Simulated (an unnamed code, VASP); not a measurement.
# TiSeO: VASP beside the unnamed code

One calculation is typed for both programs; each brings its own data sets. How far apart do they land? Of the first pair: The structure shown is the start of the unnamed-code relaxation below; VASP solves that cell, so the two are compared at the walk's first step.

Calculated with the unnamed code; plane waves, with VASP 6.6.1 beside it; RPBE.

## Step 1: Set-up

The cell holds 3 atoms: 1 Se, 1 Ti and 1 O. Cell: a = 3.170 Å, b = 3.170 Å, c = 29.108 Å, α = 90.0°, β = 90.0°, γ = 120.0°. Vacuum lies along c. The height across the vacuum is the one that the program set for its solve, not the one typed.

## Step 2: unnamed code: relaxation, RPBE

The unnamed code runs on its default PAW (the set named soft_2) files.

The two programs are compared at the cell with which this relaxation starts, whose forces are those of its first step.

Contents of input.yaml:

```yaml
crystal:
  lattice:
    - [3.1702466686, -2.9e-09, 0.0]
    - [-1.5851233318, 2.7455141527, 0.0]
    - [0.0, 0.0, 18.92030911]
  atoms:
    - { symbol: Se, position: [0.6666666667, 0.3333333333, 0.57013807] }
    - { symbol: Ti, position: [0.0, 0.0, 0.49375367] }
    - { symbol: O, position: [0.3333333333, 0.6666666667, 0.42986193] }
  periodic: [true, true, false]
kpoints:
  mp_grid: { grid: [8, 8, 1] }
scf:
  occupations: { method: fermi_dirac, width: 0.05 }
hamiltonian:
  xc: rpbe
output:
  forces: true
  stress: true
  write_density: true
  write_potential: true
  elf: true
  volumetric_format: npy
relax:
  f_tol: 0.02
  max_steps: 50
  cell: {}
```

Launch:

```console
$ dft run input.yaml --threads 1 --pin off --max-ram 4096MiB --backend cpu --events-out ev --progress --plain --runs-dir out
```

Numbers of over 12 decimals in the logs are rounded to 6 here.

Log:

```text
Warning: crystal.periodic: the lattice vector that does not repeat stood 0.000° off the slab's normal, 18.920 Å along it as the deck builds it. The run solves the slab on a vector along the normal, 29.108 Å long, with every atom where it was (on the deck's vector they left 16.27 Å outside them, and the widest stretch free of ions among them is 1.45 Å). A fractional position that the run reports is one of the run's ce [...]
crystal.periodic: the lattice vector that does not repeat stood 0.000° off the slab's normal, 18.920 Å along it as the deck builds it. The run solves the slab on a vector along the normal, 29.108 Å long, with every atom where it was (on the deck's vector they left 16.27 Å outside them, and the widest stretch free of ions among them is 1.45 Å). A fractional position that the run reports is one of the run's cell, which [...]
Engine: dft, aarch64-unknown-linux-gnu
Pseudopotentials: kind: paw
Pseudopotential: Se, paw, valence charge 16, recommended cutoff 420 eV (normal), Se.paw
Pseudopotential: Ti, paw, valence charge 12, recommended cutoff 420 eV (normal), Ti.paw
Pseudopotential: O, paw, valence charge 6, recommended cutoff 420 eV (normal), O.paw
Functional definition: RPBE
  parameter kappa = 0.804
  parameter beta = 0.066725
  exchange = rpbe_x(kappa = kappa, mu = beta*pi^2/3)
  correlation = pbe_c(beta = beta)
Crystal: 3 atoms, lattice volume = 253.356 Å³
Basis set: ecut = 420 eV, 4945 PW (Γ), exchange–correlation on 48×48×400 points (8 copies of the dense FFT grid, shifted against one another)
Bands: 21, of which v1, the nominal top of the filled ones, is band 17 counted from 1 (16 counted from 0)
Symmetry: 6 space group operations
Space group: P3m1 (ITA 156), of the structure as read, at distance tolerance 6.3e-5 Å
k-points: 10 of 64 (time reversal used)
Non-local potential: Se, projectors of the file, l = 0: 2, l = 1: 2, l = 2: 3, l = 3: 1
Non-local potential: Ti, projectors of the file, l = 0: 3, l = 1: 2, l = 2: 3, l = 3: 1
Non-local potential: O, projectors of the file, l = 0: 2, l = 1: 2, l = 2: 1
PAW form: soft (Blöchl's): semilocal exchange-correlation on the pseudo side does not see the compensation charge
PAW frozen core: Se, regenerated for the run's functional, and the local potential with it (the file was generated under x = pbe(κ = 0.804, μ = 0.219515), c = pbe(β = 0.066725))
PAW frozen core: Ti, regenerated for the run's functional, and the local potential with it (the file was generated under x = pbe(κ = 0.804, μ = 0.219515), c = pbe(β = 0.066725))
PAW frozen core: O, regenerated for the run's functional, and the local potential with it (the file was generated under x = pbe(κ = 0.804, μ = 0.219515), c = pbe(β = 0.066725))
PAW one-centre angular grid: Se, 590 points (default); XC on 64 Gauss nodes
[...]
preconditioner: auto → LDOS  [insulator: Δε(μ)=0.187 eV  Ē_g=8.447 eV  σ=0.050 eV  W_gap=0.65  n_scr=16 (ndim 8)  ℏωp=9.1 eV  f_vac=0.794  D(μ)=0.63/eV (n_scr^D=6)  ε∞_Penn≈2.2  β→1.0]
SCF iter   2: F=—  HF=-8551.792772 eV  |F-HF|=—  |Δ(HF+E_count)|=   4.24e-5  Δρ=1.45e-4  dr2=2.83e-4  ethr=9.83e-8  ⟨swp⟩=3.0  Hψ=326  notcnv=0
SCF iter   3: F=—  HF=-8551.792753 eV  |F-HF|=—  |Δ(HF+E_count)|=   1.88e-5  Δρ=2.28e-5  dr2=7.29e-6  ethr=9.83e-8  ⟨swp⟩=2.6  Hψ=291  notcnv=0
SCF iter   4: F=—  HF=-8551.792665 eV  |F-HF|=—  |Δ(HF+E_count)|=   8.75e-5  Δρ=8.68e-6  dr2=2.08e-7  ethr=2.15e-8  ⟨swp⟩=2.3  Hψ=297  notcnv=0
SCF iter   5: F=—  HF=-8551.792665 eV  |F-HF|=—  |Δ(HF+E_count)|=   5.10e-9  Δρ=2.70e-6  dr2=2.41e-8  ethr=6.12e-10  ⟨swp⟩=3.2  Hψ=378  notcnv=0
SCF iter   6: F=-8551.792665 eV  HF=-8551.792665 eV  |F-HF|=4.20e-9  |Δ(HF+E_count)|=   8.90e-9  Δρ=5.97e-7  dr2=7.86e-10  ethr=3.27e-11  ⟨swp⟩=12.4  Hψ=1629  notcnv=0
SCF 7 converged in 6 iterations: F = -8551.792665 eV  dr2 = 7.86e-10
relax step   7: F+E_penalty+E_count = -8551.79266539 eV  Δ(F+E_penalty+E_count) = +3.102e-5 eV  max|allowed force component| = 7.476e-5 eV/Å  Δτ_max = 0.0004 Å  P = +0.004 N/m  Ω = 267.470 Å³  energy of the carried Pulay correction = -5.486e-5 eV  fix = [c, alpha, beta]  reactions: c +0.000 N/m  (6 SCF iters, dr2 threshold 1.11e-8 eV, accepted)
iter 1 solved again at ethr=1.17e-6 eV; its pass at ethr=3.10e-3 eV (dr2=3.99e-4 eV) is discarded
SCF iter   1: F=—  HF=-8551.792214 eV  |F-HF|=—  |Δ(HF+E_count)|=         —  Δρ=3.20e-5  dr2=6.59e-8  ethr=1.17e-6  ⟨swp⟩=5.0  Hψ=2043  notcnv=0
eigensolver tolerance schedule: the retry pair's looser diagonalisation over-reported the residual by 6055.43 of it (diagonalisation noise at an unbounded share of the residual, at the tolerance the schedule requests for it); recorded, not acted on — ethr = c·dr2/N_el stays at c = 1.0e-1
preconditioner: auto → LDOS  [insulator: Δε(μ)=0.186 eV  Ē_g=8.447 eV  σ=0.050 eV  W_gap=0.64  n_scr=16 (ndim 8)  ℏωp=9.1 eV  f_vac=0.794  D(μ)=0.63/eV (n_scr^D=6)  ε∞_Penn≈2.2  β→1.0]
SCF iter   2: F=—  HF=-8551.792699 eV  |F-HF|=—  |Δ(HF+E_count)|=   4.85e-4  Δρ=4.13e-6  dr2=7.71e-8  ethr=1.94e-10  ⟨swp⟩=5.5  Hψ=697  notcnv=0
SCF iter   3: F=—  HF=-8551.792699 eV  |F-HF|=—  |Δ(HF+E_count)|=   3.82e-9  Δρ=4.89e-6  dr2=1.78e-7  ethr=1.94e-10  ⟨swp⟩=2.9  Hψ=323  notcnv=0  recentre
SCF iter   4: F=—  HF=-8551.792698 eV  |F-HF|=—  |Δ(HF+E_count)|=   1.63e-6  Δρ=7.68e-7  dr2=4.49e-9  ethr=1.94e-10  ⟨swp⟩=2.6  Hψ=285  notcnv=0
SCF iter   5: F=—  HF=-8551.792699 eV  |F-HF|=—  |Δ(HF+E_count)|=   1.41e-6  Δρ=6.92e-7  dr2=2.94e-9  ethr=1.32e-11  ⟨swp⟩=3.1  Hψ=362  notcnv=0
SCF iter   6: F=—  HF=-8551.792699 eV  |F-HF|=—  |Δ(HF+E_count)|=   1.57e-7  Δρ=1.52e-7  dr2=1.24e-10  ethr=8.66e-12  ⟨swp⟩=2.1  Hψ=277  notcnv=0
SCF iter   7: F=-8551.792699 eV  HF=-8551.792699 eV  |F-HF|=2.27e-9  |Δ(HF+E_count)|=   5.70e-8  Δρ=3.82e-8  dr2=1.24e-11  ethr=1.00e-12  ⟨swp⟩=10.1  Hψ=1499  notcnv=0
SCF 8 converged in 7 iterations: F = -8551.792699 eV  dr2 = 1.24e-11
relax step   8: F+E_penalty+E_count = -8551.79269921 eV  Δ(F+E_penalty+E_count) = -3.382e-5 eV  max|allowed force component| = 8.399e-5 eV/Å  Δτ_max = 0.0000 Å  P = +0.004 N/m  Ω = 267.470 Å³  fix = [c, alpha, beta]  reactions: c +0.000 N/m  stress off target by 4.16e-3 N/m on what of the cell is left free  SCF on the basis re-selected at this cell (its energy is not comparable with the rows above)  (7 SCF iters)
basis re-selected at this cell: Δ(F+E_penalty+E_count) = -3.382e-5 eV, ΔP = +0.001 N/m vs the last step (what re-selecting the basis moved, of the pressure what is left beyond the Pulay correction that the steps carried, after the strain that the cell walked since its last selection, with what the two solves' SCF thresholds leave and, on support functions, any second-order correction that the steps lacked; it is no m [...]
WARN: The output density's exchange-correlation potential varies sharply where the density is thin. Do not read a vacuum level from v_tot or v_xc, or from such a field of the output density. On a cell that repeats whose density bears no net charge and no dipole along the vacuum's axis use v_es (v_loc + v_h of the components); under efield.dipole_correction with no amplitude use v_es + v_field, which holds any externa [...]
SCF converged after 7 iterations
Free energy (F): -8551.792699 eV
Harris-Foulkes:  -8551.792699 eV  (|F-HF|=2.27e-9)
Internal energy: -8551.786129 eV  (E = F + TS)
E sigma→0 (E₀):  -8551.789414 eV
Entropy (-TS):   -0.006570 eV (-2.190 meV/atom)
Fermi energy:    -4.249027 eV
--- Per-component energies (eV) ---
  E_band       = -1064.040150
  E_kinetic    = 564.734849
  E_local      = -71387.083315  (includes V_loc(G=0)·N_el)
  E_nonlocal   = -545.719520
  E_hartree    = 35300.533522
  E_xc         = -276.976579
  E_vxc        = -315.275584  (∫ρ·V_xc dr)
  E_paw        = -3126.158785  (= ΣΔE_a)
  E_vpaw       = 18.234227  (= ΣTr[D̂ρ^β])
  E_aug_tail   = 0.001961  (compensation charges beyond the density's cutoff)
  E_ewald      = 30919.229508
  E_core_change = -0.347770  (= ΣΔE_core)
  E_smearing   = -0.006570  (= −TS)
  E_closure    = 0.000000  (closes the sum)
  Σ components = -8551.792699   (vs F -8551.792699, Δ=0.00e0)
--- Forces (eV/Å), atoms counted from 1 ---
  atom   1  Se     0.00000000    -0.00000000    -0.00002711
  atom   2  Ti     0.00000000     0.00000000     0.00008427
  atom   3  O      0.00000000     0.00000000    -0.00005630
  max |Σ_I F_I| component: 8.63e-7 eV/Å
--- 2D stress c σ (N/m, compression-positive) ---
        0.004156       0.000000       0.000000
        0.000000       0.004156       0.000000
        0.000000       0.000000       0.000000
  P = ½ c Tr σ = 0.0042 N/m
--- Band table (eV; the first three rows and the last of 10) ---
  k-point 0: bands = [... 13 lower, -10.1072, -7.4647, -4.2908, -4.2908, -3.7824, -3.7824, -3.2957, -1.3803]
  k-point 1: bands = [... 13 lower, -9.8964, -7.2385, -5.4336, -4.8321, -3.9433, -3.3551, -2.8962, -1.5036]
  k-point 2: bands = [... 13 lower, -9.5801, -7.5156, -6.7641, -5.4250, -4.0226, -3.1049, -2.9687, -1.9199]
  k-point 9: bands = [... 13 lower, -9.5077, -8.4299, -7.5726, -7.2739, -3.9975, -3.4941, -2.9671, -2.3352]
  the weakly bound empty levels are not read free of the cell's end (no_gap_told)
--- Relaxed structure (6 steps of the walk, 6 accepted, 2 SCFs on fresh bases) ---
  F+E_penalty+E_count = -8551.79269921 eV   max|allowed force component| = 8.399e-5 eV/Å   (the final SCF, on the basis selected at the relaxed cell)
  cell:  # Å, volume = 267.4701 Å³
    - [3.257355, -2.9728764311527343e-9, 0]
    - [-1.628677, 2.820952, 0]
    - [0, 0, 29.108136]
  atoms:
    - { symbol: Se, position: [0.666667, 0.333333, 0.372640] }
    - { symbol: Ti, position: [0, 0, 0.311871] }
    - { symbol: O, position: [0.333333, 0.666667, 0.286429] }
```

Elapsed: 50 s, on 1 thread of Arm Neoverse V1, shared host; peak memory 0.46 GiB.

Reading the cycles: dr2 is the Hartree energy of the density residual (eV), the measure of convergence; HF is the Harris–Foulkes estimate of the energy, which meets the free energy F at convergence.

## Step 3: VASP: single point, RPBE, start cell, pair 1

The same cell, functional, mesh and smearing now go to VASP, with its own data sets.

Lines of VASP's logs that name or quote its potential files are left out.

Contents of INCAR:

```
SYSTEM = TiSeO
PREC = Accurate
ENCUT = 520
EDIFF = 1E-06
NELM = 120
ISMEAR = -1
SIGMA = 0.05
LREAL = .FALSE.
ALGO = Normal
GGA = RP
NBANDS = 18
LASPH = .TRUE.
LORBIT = 11
LWAVE = .FALSE.
LCHARG = .FALSE.
ISIF = 2
LDIPOL = .TRUE.
IDIPOL = 3
DIPOL = 0.5 0.5 0.324
LVHAR = .TRUE.
GGA_COMPAT = .FALSE.
EFERMI = MIDGAP
NELMDL = -8
```

Contents of POSCAR:

```
TiSeO
1.0
    3.1702470000      0.0000000000      0.0000000000
   -1.5851230000      2.7455140000      0.0000000000
    0.0000000000      0.0000000000     29.1081360000
Se Ti O
1 1 1
Direct
    0.6666663957      0.3333332119      0.3705901676
    0.0000000000      0.0000000000      0.3209402347
    0.3333332889      0.6666667881      0.2794105744
```

Contents of KPOINTS:

```
Automatic mesh
0
Gamma
8 8 1
0 0 0
```

Potentials, in the order of the species: Se, Ti_sv and O (PBE family, release 64).

Launch:

```console
$ mpirun -np 1 vasp_std
```

Log:

```text
[banner, memory and clock lines left out]
running    1 mpi-ranks, on    1 nodes
 distrk:  each k-point on    1 cores,    1 groups
 distr:  one band on    1 cores,    1 groups

 POSCAR found type information on POSCAR SeTiO
 POSCAR found :  3 types and       3 ions
|                                                                             |
|               ----> ADVICE to this user running VASP <----                  |
|                                                                             |
|     You enforced a specific xc type in the INCAR file but a different       |
|     [... a line on the potential file left out ...]
|     I HOPE YOU KNOW WHAT YOU ARE DOING!                                     |
|                                                                             |

 LDA part: xc-table for (Slater+PW92), standard interpolation
 POSCAR, INCAR and KPOINTS ok, starting setup
 FFT: planning ... GRIDC
 FFT: planning ... GRID_SOFT
 FFT: planning ... GRID
 WAVECAR not read
 entering main loop
       N       E                     dE             d eps       ncg     rms          rms(c)
DAV:   1     0.196860015021E+03    0.19686E+03   -0.11014E+04   440   0.103E+03
DAV:   2     0.651980272543E+01   -0.19034E+03   -0.18429E+03   506   0.261E+02
DAV:   3    -0.230386403886E+02   -0.29558E+02   -0.29336E+02   554   0.102E+02
DAV:   4    -0.247084873802E+02   -0.16698E+01   -0.16661E+01   536   0.223E+01
DAV:   5    -0.247952378001E+02   -0.86750E-01   -0.86732E-01   516   0.441E+00
DAV:   6    -0.247965482205E+02   -0.13104E-02   -0.13104E-02   542   0.625E-01
DAV:   7    -0.247965750209E+02   -0.26800E-04   -0.26800E-04   526   0.765E-02
DAV:   8    -0.247965752707E+02   -0.24980E-06   -0.24950E-06   518   0.889E-03    0.167E+01
DAV:   9    -0.218741079207E+02    0.29225E+01   -0.42102E+01   528   0.599E+01    0.172E+01
DAV:  10    -0.206044502358E+02    0.12697E+01   -0.69002E+01   504   0.439E+01    0.752E+00
DAV:  11    -0.195052337726E+02    0.10992E+01   -0.62042E+00   506   0.228E+01    0.227E+00
DAV:  12    -0.194941718846E+02    0.11062E-01   -0.39266E-01   438   0.462E+00    0.102E+00
DAV:  13    -0.195008436819E+02   -0.66718E-02   -0.47837E-02   436   0.184E+00    0.834E-01
DAV:  14    -0.194924776522E+02    0.83660E-02   -0.80478E-02   452   0.220E+00    0.232E-01
[...]
DAV:  22    -0.194910608589E+02   -0.63352E-04   -0.55800E-06   430   0.180E-02    0.822E-03
DAV:  23    -0.194910839369E+02   -0.23078E-04   -0.12309E-05   376   0.228E-02    0.336E-03
DAV:  24    -0.194911041557E+02   -0.20219E-04   -0.18663E-06   370   0.666E-03    0.196E-03
DAV:  25    -0.194911158989E+02   -0.11743E-04   -0.96883E-07   336   0.452E-03    0.728E-04
DAV:  26    -0.194911225565E+02   -0.66576E-05   -0.33450E-07   340   0.303E-03    0.406E-04
DAV:  27    -0.194911253880E+02   -0.28316E-05   -0.73405E-08   330   0.138E-03    0.150E-04
DAV:  28    -0.194911266194E+02   -0.12314E-05   -0.21396E-08   308   0.645E-04    0.165E-04
DAV:  29    -0.194911274694E+02   -0.84997E-06   -0.23909E-08   300   0.461E-04
   1 F= -.19491127E+02 E0= -.19489871E+02  d E =-.251278E-02
```

[end of part 1 of 2]

[Lines on the potential files, build, host, timing and source positions are cut from VASP's logs without a mark.]

[Logs are printed without paths, hosts, clocks, repeated set-up lines and the standing remarks that a program may print on its own settings, such as how far it seeks lower states.]

[Hosts, paths, dates, database ids (printed as entryN), source tags and the programs' standing remarks are cut or masked in the printed files.]

[VASP runs that did not converge can be left out without a line of their own.]
